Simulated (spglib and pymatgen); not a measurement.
DyGa$_{2}$Ni$_{3}$ in P-62m

Space group P-62m (No. 189); a = b = 8.6993 Å, c = 4.0336 Å, α = β = 90.00°, γ = 120.00°

```tsv
atom	site	symmetry	x	y	z
Dy	2d	-6..	0.3333	0.6667	0.5000
Dy	1a	-62m	0.0000	0.0000	0.0000
Ga	3f	m2m	0.0000	0.4776	0.0000
Ga	3g	m2m	0.2721	0.2721	0.5000
Ni	6j	m..	0.2016	0.3736	0.0000
Ni	3g	m2m	0.7094	0.7094	0.5000
```

All Ni atoms are moved by 0.15 Å along [001], the rest is kept.

Q: Give the symmetry of the changed crystal and its independent sites.

A: Trigonal, point group 3m (order 6, from 12), Pearson symbol hP18. Sites in one of the equivalent settings:

Space group P31m (No. 157); a = b = 8.6993 Å, c = 4.0336 Å, α = β = 90.00°, γ = 120.00°

```tsv
atom	site	symmetry	x	y	z
Dy	2b	3..	0.3333	0.6667	0.5000
Dy	1a	3.m	0.0000	0.0000	0.0000
Ga	3c	..m	0.0000	0.4776	0.0000
Ga	3c	..m	0.2721	0.2721	0.5000
Ni	6d	1	0.2016	0.3736	0.0372
Ni	3c	..m	0.7094	0.7094	0.5372
```

Coordinates from mp-1225918 of the Materials Project (computed, not measured). Worked out with spglib and pymatgen to 0.01 Å.
